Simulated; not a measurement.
## RbNbTe3 (built on the sites of a database entry of RbNbO3): a soft mode frozen in

Wanted: the energy along a soft mode of RbNbTe3 (built on the sites of a database entry of RbNbO3) and the structure at the end.

Calculated with an electronic-structure code; DFT PBEsol, scalar-relativistic, plane waves, norm-conserving pseudopotentials.

The structure was built from a prototype and need not be the compound's stable phase.

### Step 1. The starting structure

It takes space group P4mm (No. 99, tetragonal). Conventional cell: a = 5.355 Å, b = 5.355 Å, c = 5.773 Å, α = 90.00°, β = 90.00°, γ = 90.00°. Rb has 12 Te at 3.80 to 3.96 Å nearest. Nearest to Nb lie 6 Te at 2.53 to 3.24 Å. Nearest to Te lie 2 Nb at 2.53 to 3.24 Å and 4 Rb at 3.80 Å. Te has 2 Nb at 2.77 Å and 4 Rb at 3.91 to 3.96 Å nearest. Farther neighbours and most contacts between anions are not listed.

### Step 2. Modes at Γ

The cell comes from relaxations at this level that are not shown. The zone centre is the only wavevector solved here; it holds the modes that light can see, as far as symmetry allows. No field response is asked, since the mesh shows no gap.

input.yaml reads:

```yaml
crystal:
  lattice:
    - [5.3549260152, 0.0, 0.0]
    - [0.0, 5.3549260152, 0.0]
    - [0.0, 0.0, 5.7725069793]
  atoms:
    - { symbol: Rb, position: [0.0, 0.0, 0.0254931724] }
    - { symbol: Nb, position: [0.5, 0.5, 0.3993710969] }
    - { symbol: Te, position: [0.5, 0.5, 0.9610227426] }
    - { symbol: Te, position: [0.5, 0.0, 0.5192564941] }
    - { symbol: Te, position: [0.0, 0.5, 0.5192564941] }
kpoints:
  mp_grid: { grid: [8, 8, 6] }
hamiltonian:
  xc: pbesol
  pseudopotentials: { kind: nc }
scf:
  occupations: { method: methfessel_paxton, width: 0.2 }
output:
  eigenvalues: true
phonons:
  method: dfpt
```

Started as:

```
$ dft run input.yaml --threads 8 --pin off --max-ram 14336MiB --backend cpu --events-out ev --progress --plain --runs-dir out
```

Numbers of over 12 decimals in the logs are rounded to 6 here.

What it wrote:

```text
zone centre: on kpoints.mp_grid the ground state, and the responses unless they are solved on pairs of k-points, stand on 100 of the mesh's 384 k-points, reduced under 4 symmetry operations, with k and −k counted as one. Each operation leaves every solved displacement unchanged or reverses it
Engine: dft, aarch64-unknown-linux-gnu
Pseudopotentials: kind: nc
Pseudopotential: Rb, nc, valence charge 9, recommended cutoff 625.861884 eV (normal), Rb.nc.paw (PseudoDojo's, or run here from an input of PseudoDojo's: the run reads no file of this project's for it)
Pseudopotential: Nb, nc, valence charge 13, recommended cutoff 1115.666836 eV (normal), Nb.nc.paw (PseudoDojo's, or run here from an input of PseudoDojo's: the run reads no file of this project's for it)
Pseudopotential: Te, nc, valence charge 16, recommended cutoff 1120 eV (normal), Te.nc.paw (PseudoDojo's, or run here from an input of PseudoDojo's: the run reads no file of this project's for it)
Functional definition: PBEsol
  exchange = pbesol_x
  correlation = pbesol_c
Crystal: 5 atoms, lattice volume = 165.528 Å³
Basis set: ecut = 1120 eV, 14111 PW (Γ), exchange–correlation on 120×120×128 points (8 copies of the dense FFT grid, shifted against one another)
Bands: 42, of which v1, the nominal top of the filled ones, is band 35 counted from 1 (34 counted from 0)
Symmetry: 8 space group operations
k-points: 100 of 384 (irreducible under 4 space group operations, time reversal used)
Non-local potential: Rb, projectors of the file, l = 0: 2, l = 1: 2, l = 2: 2
Non-local potential: Nb, projectors of the file, l = 0: 2, l = 1: 2, l = 2: 2
Non-local potential: Te, projectors of the file, l = 0: 3, l = 1: 2, l = 2: 2, l = 3: 2
Initial density: superposition of atomic densities (chi_scale 0.1, normalization cell, long waves kept (reshape's long-wave potential 0.00 eV rms))
Initial wavefunctions: pseudopotential atomic-orbital guess
Functional: x = pbesol(κ = 0.804, μ = 0.123457), c = pbesol(β = 0.046)
SCF iter   1: F=—  HF=-10972.573573 eV  |F-HF|=—  |Δ(HF+E_count)|=         —  Δρ=3.39e-2  dr2=3.37e0  ethr=3.10e-3  ⟨swp⟩=9.2  Hψ=18314  notcnv=0
preconditioner: auto → Kerker (q_TF=auto, 2.364 Å⁻¹)  [metal: Δε(μ)=0.016 eV  Ē_g=8.639 eV  σ=0.200 eV  W_gap=0.07  n_scr=32 (ndim 8)  ℏωp=15.8 eV  f_vac=0.003  D(μ)=1.67/eV (n_scr^D=6)]
SCF iter   2: F=—  HF=-10971.876208 eV  |F-HF|=—  |Δ(HF+E_count)|=   6.97e-1  S|Δr|=    0.00e0  Δρ=1.86e-2  dr2=1.30e0  ethr=3.10e-3  ⟨swp⟩=3.0  Hψ=6133  notcnv=0  defer=31
SCF iter   3: F=—  HF=-10971.537625 eV  |F-HF|=—  |Δ(HF+E_count)|=   3.39e-1  S|Δr|=    0.00e0  Δρ=1.06e-2  dr2=5.59e-1  ethr=1.86e-3  ⟨swp⟩=3.1  Hψ=6581  notcnv=0  defer=31
SCF iter   4: F=—  HF=-10971.421706 eV  |F-HF|=—  |Δ(HF+E_count)|=   1.16e-1  S|Δr|=    0.00e0  Δρ=3.71e-3  dr2=5.87e-2  ethr=7.99e-4  ⟨swp⟩=2.4  Hψ=5615  notcnv=0  defer=32
SCF iter   5: F=—  HF=-10971.402359 eV  |F-HF|=—  |Δ(HF+E_count)|=   1.93e-2  S|Δr|=    0.00e0  Δρ=1.97e-3  dr2=1.40e-2  ethr=8.39e-5  ⟨swp⟩=2.2  Hψ=6264  notcnv=0  defer=27
SCF iter   6: F=—  HF=-10971.399948 eV  |F-HF|=—  |Δ(HF+E_count)|=   2.41e-3  S|Δr|=    0.00e0  Δρ=5.98e-4  dr2=9.57e-4  ethr=1.99e-5  ⟨swp⟩=2.1  Hψ=5798  notcnv=0  defer=25
SCF iter   7: F=—  HF=-10971.400040 eV  |F-HF|=—  |Δ(HF+E_count)|=   9.25e-5  S|Δr|=    0.00e0  Δρ=1.64e-4  dr2=8.90e-5  ethr=1.37e-6  ⟨swp⟩=2.1  Hψ=7087  notcnv=0  defer=25
SCF iter   8: F=—  HF=-10971.400055 eV  |F-HF|=—  |Δ(HF+E_count)|=   1.49e-5  S|Δr|=    0.00e0  Δρ=8.19e-5  dr2=2.35e-5  ethr=1.27e-7  ⟨swp⟩=2.0  Hψ=7640  notcnv=0  defer=25
SCF iter   9: F=—  HF=-10971.400052 eV  |F-HF|=—  |Δ(HF+E_count)|=   3.07e-6  S|Δr|=    0.00e0  Δρ=2.17e-5  dr2=1.88e-6  ethr=3.36e-8  ⟨swp⟩=2.0  Hψ=7596  notcnv=0  defer=25
SCF iter  10: F=—  HF=-10971.400080 eV  |F-HF|=—  |Δ(HF+E_count)|=   2.82e-5  S|Δr|=    0.00e0  Δρ=9.03e-6  dr2=3.52e-7  ethr=2.68e-9  ⟨swp⟩=2.0  Hψ=5695  notcnv=0  defer=25
SCF iter  11: F=—  HF=-10971.400080 eV  |F-HF|=—  |Δ(HF+E_count)|=   8.63e-9  S|Δr|=    0.00e0  Δρ=3.03e-6  dr2=2.38e-8  ethr=5.03e-10  ⟨swp⟩=3.0  Hψ=8006  notcnv=0  defer=23
SCF iter  12: F=—  HF=-10971.400080 eV  |F-HF|=—  |Δ(HF+E_count)|=  7.82e-10  S|Δr|=    0.00e0  Δρ=1.85e-6  dr2=8.68e-9  ethr=3.40e-11  ⟨swp⟩=2.1  Hψ=7025  notcnv=0  defer=23
SCF iter  13: F=—  HF=-10971.400080 eV  |F-HF|=—  |Δ(HF+E_count)|=  7.88e-10  S|Δr|=    0.00e0  Δρ=5.99e-7  dr2=1.12e-9  ethr=1.24e-11  ⟨swp⟩=2.0  Hψ=6672  notcnv=0  defer=23
SCF iter  14: F=—  HF=-10971.400080 eV  |F-HF|=—  |Δ(HF+E_count)|=  1.47e-10  S|Δr|=    0.00e0  Δρ=1.73e-7  dr2=8.87e-11  ethr=1.59e-12  ⟨swp⟩=2.0  Hψ=7611  notcnv=0  defer=23
SCF iter  15: F=—  HF=-10971.400080 eV  |F-HF|=—  |Δ(HF+E_count)|=  1.64e-11  S|Δr|=    0.00e0  Δρ=8.86e-8  dr2=2.52e-11  ethr=1.00e-12  ⟨swp⟩=1.0  Hψ=4224  notcnv=0  defer=23
SCF iter  16: F=-10971.400080 eV  HF=-10971.400080 eV  |F-HF|=0.00e0  |Δ(HF+E_count)|=  1.82e-12  S|Δr|=    0.00e0  Δρ=3.76e-8  dr2=3.61e-12  ethr=1.00e-12  ⟨swp⟩=12.5  Hψ=25444  notcnv=0
SCF 1 converged in 16 iterations: F = -10971.400080 eV  dr2 = 3.61e-12
DFPT response loops at Γ: preconditioner auto → Kerker (q_TF=auto, 2.364 Å⁻¹) (partly filled bands, converged f_vac=0.025); β = 1.00, the filter's whole step (`scf.mixing.beta` (0.50) is not read by the response loops under this deck's `scf.mixing.preconditioner`; to damp them name `kerker` or `kerker_dos`, under which they read `scf.mixing.beta`, and type it under 1.00, their step now; both keys bind the ground state too); Broyden in place of MSR1
SCF converged after 16 iterations
Stability not checked: this state was not tested for a lower state beside it, because cold or Methfessel-Paxton smearing, or corrected tetrahedra, fill the levels in a way that the test cannot read (fill_not_monotonic; see scf.lower_state_search)
Free energy (F): -10971.400080 eV
Harris-Foulkes:  -10971.400080 eV  (|F-HF|=0.00e0)
Internal energy: -10971.400350 eV  (E = F + TS)
E sigma→0 (E₀):  -10971.400148 eV
Entropy (-TS):   0.000270 eV (0.054 meV/atom)
Fermi energy:    8.616284 eV
Step filling:    the computed levels leave a gap of 0.0000 eV = 0.0 smearing widths at the electron count; against every level under it full and every level over it empty, smearing changes F+E_penalty+E_count by -1.722 meV and its σ→0 estimate by -1.789 meV
--- Per-component energies (eV) ---
  E_band       = -1033.848137
  E_kinetic    = 5330.837548
  E_local      = -8483.347016  (includes V_loc(G=0)·N_el)
  E_nonlocal   = -2234.244657
  E_hartree    = 2994.244052
  E_xc         = -2528.557233
  E_vxc        = -1635.582131  (∫ρ·V_xc dr)
  E_ewald      = -6050.333043
  E_smearing   = 0.000270  (= −TS)
  E_closure    = 0.000000  (closes the sum)
  Σ components = -10971.400080   (vs F -10971.400080, Δ=0.00e0)
--- Band table (eV; the first three rows and the last of 100) ---
  k-point 0: bands = [... 31 lower, 6.8553, 7.3864, 7.7721, 7.8606, 7.8606, 9.5258, 9.6807, 9.6807, ... 3 higher]
  k-point 1: bands = [... 31 lower, 6.7537, 6.9842, 7.7796, 7.9289, 7.9289, 9.7169, 9.7169, 10.0138, ... 3 higher]
  k-point 2: bands = [... 31 lower, 6.4277, 6.5691, 7.7947, 8.0541, 8.0541, 9.7840, 9.7840, 10.1341, ... 3 higher]
  k-point 99: bands = [... 31 lower, 5.2572, 8.6026, 8.6026, 9.1685, 9.1685, 9.2733, 9.2857, 11.3585, ... 3 higher]
--- Phonons (Γ-DFPT): 9 representative perturbations + reference, on 100 of 384 k-points (Σ response iterations 32) ---
  k mesh reduced under 4 symmetry operations, with k and −k counted as one. Each operation leaves every solved displacement unchanged or reverses it
  ASR residual: 1.064e-4 → 0.000e0 eV/Å²; symmetrization residual: 4.610e-5 eV/Å²
  ASR residual per site (eV/Å²): 1.06e-4 9.84e-5 9.43e-5 8.78e-5 8.78e-5
  Γ frequencies (cm⁻¹): -18.01 -18.01 0.00 0.00 0.00 52.30 53.03 56.08 56.08 76.56 76.56 80.60 176.98 176.98 241.69
  non-analytic LO–TO correction: not included (Born effective charges unavailable; polar crystals: no LO–TO splitting at Γ)
```

Run time: 5.8 min. Hardware: 8 threads of Arm Neoverse V2, shared host; peak memory 8.7 GiB; 46 min of CPU time.

The column dr2 measures how far the density is from self-consistency, as an energy; F and HF (Harris–Foulkes) agree once it is small.

This step gave:

- volume per atom: 33.11 Å³
- gap on the k-mesh: 0 eV
- sum-rule residual before enforcement: 1.06e-4 eV/Å²
- point group: 4mm
- highest optical mode at the zone centre (no LO-TO term): 241.7 cm⁻¹
- lowest optical zone-centre mode: -18.01 cm⁻¹

Patterns of degenerate modes are one choice out of their space. The modes at Γ (shares of kinetic energy by element, %) (negative means imaginary):

| mode | frequency (cm⁻¹) | symmetry | Rb % | Nb % | Te % |
| --- | --- | --- | --- | --- | --- |
| 1 | -18.0 | E | 0 | 19 | 81 |
| 2 | -18.0 | E | 0 | 19 | 81 |
| 3 | 0.0 | acoustic | 15 | 17 | 68 |
| 4 | 0.0 | acoustic | 15 | 17 | 68 |
| 5 | 0.0 | acoustic | 15 | 17 | 68 |
| 6 | 52.3 | B1 | 0 | 0 | 100 |
| 7 | 53.0 | A1 | 79 | 8 | 12 |
| 8 | 56.1 | E | 52 | 19 | 29 |
| 9 | 56.1 | E | 52 | 19 | 29 |
| 10 | 76.6 | E | 33 | 9 | 58 |
| 11 | 76.6 | E | 33 | 9 | 58 |
| 12 | 80.6 | A1 | 6 | 19 | 75 |
| 13 | 177.0 | E | 0 | 36 | 64 |
| 14 | 177.0 | E | 0 | 36 | 64 |
| 15 | 241.7 | A1 | 0 | 56 | 44 |

Displacements in mode 1 (-18.0 cm⁻¹), the largest set to 1:
```
Rb1  0.00  0.01  0.00
Nb2 -0.01 -0.62  0.00
Te3  0.00 -0.35  0.00
Te4  0.01 -0.21  0.00
Te5  0.00  1.00  0.00
```

Displacements in mode 15 (241.7 cm⁻¹), the largest set to 1:
```
Rb1  0.00  0.00 -0.01
Nb2  0.00  0.00  1.00
Te3  0.00  0.00 -0.76
Te4  0.00  0.00  0.02
Te5  0.00  0.00  0.02
```

Before it was imposed, the acoustic sum rule was missed by 1.1e-4 eV/Å². Small misses are needed for a sound result but don't prove that mesh and cutoff are converged. The lowest optical mode is imaginary, 18.0i cm⁻¹, so the energy falls along it.

### Step 3. The mode frozen in, largest atomic shift 0 Å

The mode followed lies at Γ with frequency 18.0i cm⁻¹ and is 2-fold degenerate, the softest among the wavevectors solved. At small amplitude the distorted cell has space group no. 8 by a symmetry search on the positions. The undistorted cell that holds it gives the zero of energy on the same k mesh.

input.yaml, as its differences from that of step 2:

```diff
@@ -19,4 +19,4 @@
 output:
+  forces: true
+  stress: true
   eigenvalues: true
-phonons:
-  method: dfpt
```

What it wrote:

```text
[...]
Crystal: 5 atoms, lattice volume = 165.528 Å³
Basis set: ecut = 1120 eV, 14111 PW (Γ), exchange–correlation on 120×120×128 points (8 copies of the dense FFT grid, shifted against one another)
Bands: 42, of which v1, the nominal top of the filled ones, is band 35 counted from 1 (34 counted from 0)
Symmetry: 8 space group operations
[...]
k-point 0: bands = [... 31 lower, 6.8553, 7.3864, 7.7721, 7.8606, 7.8606, 9.5258, 9.6807, 9.6807, ... 3 higher]
  k-point 1: bands = [... 31 lower, 6.7537, 6.9841, 7.7796, 7.9289, 7.9289, 9.7169, 9.7169, 10.0138, ... 3 higher]
  k-point 2: bands = [... 31 lower, 6.4277, 6.5691, 7.7946, 8.0541, 8.0541, 9.7840, 9.7840, 10.1340, ... 3 higher]
  k-point 59: bands = [... 31 lower, 5.2571, 8.6026, 8.6026, 9.1685, 9.1685, 9.2733, 9.2857, 11.3585, ... 3 higher]
[key lines of the parts left out:]
SCF converged after 11 iterations
Free energy (F): -10971.400080 eV
Fermi energy:    8.616264 eV
P = ⅓ Tr σ = 0.0011 GPa (0.011 kbar)
```

Elapsed: 18 s, on 8 threads; peak memory 1.9 GiB; 2.3 min of CPU time.

This step gave:

- pressure: 0.001050 GPa
- energy from the undistorted cell: 0 meV/atom

The run ends at a pressure of 0.00 GPa, with forces up to 7.1e-4 eV/Å.

### Step 4. The mode frozen in, largest atomic shift 0.14 Å

The atoms are moved along the unstable eigenvector, the largest shift by 0.14 Å, with the cell fixed.

input.yaml, the sections that differ from step 3:

```yaml
crystal:
  lattice:
    - [5.3549260152, 0.0, 0.0]
    - [0.0, 5.3549260152, 0.0]
    - [0.0, 0.0, 5.7725069793]
  atoms:
    - { symbol: Rb, position: [0.000161669, 0.000161669, 0.0254931724] }
    - { symbol: Nb, position: [0.4841648059, 0.4841648059, 0.3993710969] }
    - { symbol: Te, position: [0.4910854027, 0.4910854027, 0.9610227426] }
    - { symbol: Te, position: [0.5256072422, -0.0052712271, 0.5192564941] }
    - { symbol: Te, position: [-0.0052712271, 0.5256072422, 0.5192564941] }
# kpoints, hamiltonian, scf, output: as in step 3
```

What it wrote:

```text
[...]
Crystal: 5 atoms, lattice volume = 165.528 Å³
Basis set: ecut = 1120 eV, 14111 PW (Γ), exchange–correlation on 120×120×128 points (8 copies of the dense FFT grid, shifted against one another)
Bands: 42, of which v1, the nominal top of the filled ones, is band 35 counted from 1 (34 counted from 0)
Symmetry: 2 space group operations
[...]
k-point 0: bands = [... 31 lower, 6.8766, 7.2920, 7.5209, 7.8177, 8.0802, 9.4912, 9.7359, 9.8276, ... 3 higher]
  k-point 1: bands = [... 31 lower, 6.7818, 6.9508, 7.4677, 7.8995, 8.1758, 9.7539, 9.7793, 10.0493, ... 3 higher]
  k-point 2: bands = [... 31 lower, 6.4248, 6.6071, 7.4544, 8.0446, 8.3782, 9.7928, 9.8270, 10.2460, ... 3 higher]
  k-point 113: bands = [... 31 lower, 5.3292, 8.4065, 8.6082, 9.1408, 9.1698, 9.3215, 9.3599, 11.3434, ... 3 higher]
[key lines of the parts left out:]
SCF converged after 11 iterations
Free energy (F): -10971.404615 eV
Fermi energy:    8.627351 eV
P = ⅓ Tr σ = -0.0302 GPa (-0.302 kbar)
```

Run time: 37 s. Hardware: 8 threads; peak memory 2.5 GiB; 4.8 min of CPU time.

This step gave:

- pressure: -0.03021 GPa
- energy from the undistorted cell: -0.755 meV/atom

The energy, extrapolated to zero smearing, is -0.76 meV/atom against the undistorted cell.

The run ends at a pressure of -0.03 GPa, with forces up to 0.039 eV/Å.

### Step 5. Energy along the mode, all amplitudes (two of the runs are shown above)

An imaginary frequency means negative curvature, so the energy should fall and then rise again as anharmonic terms take over.

This step gave:

- depth at the lowest point sampled: 0.755 meV/atom
- largest atomic shift at that point: 0.14 Å

Table of energy from the parent by largest atomic shift:

| largest atomic shift (Å) | energy from the parent (meV/atom) |
| --- | --- |
| 0.000 | 0 |
| 0.040 | -0.038 |
| 0.080 | -0.22 |
| 0.140 | -0.755 |
| 0.220 | 0.039 |
| 0.320 | 10.6 |

Displacement at unit largest shift by atom:

| atom | x (Å) | y (Å) | z (Å) | size |
| --- | --- | --- | --- | --- |
| Rb1 | 0.006 | 0.006 | 0.000 | 0.008 |
| Nb2 | -0.606 | -0.606 | 0.000 | 0.857 |
| Te3 | -0.341 | -0.341 | 0.000 | 0.482 |
| Te4 | 0.979 | -0.202 | 0.000 | 1.000 |
| Te5 | -0.202 | 0.979 | 0.000 | 1.000 |

The lowest of the steps tried is at 0.14 Å, 0.755 meV/atom below the parent; the bottom of the well need not coincide with a step.

[end of part 1 of 3]

[Logs are printed without paths, hosts, clocks, repeated set-up lines and the standing remarks that a program may print on its own settings, such as how far it seeks lower states.]

[Hosts, paths, dates, database ids (printed as entryN), source tags and the programs' standing remarks are cut or masked in the printed files.]
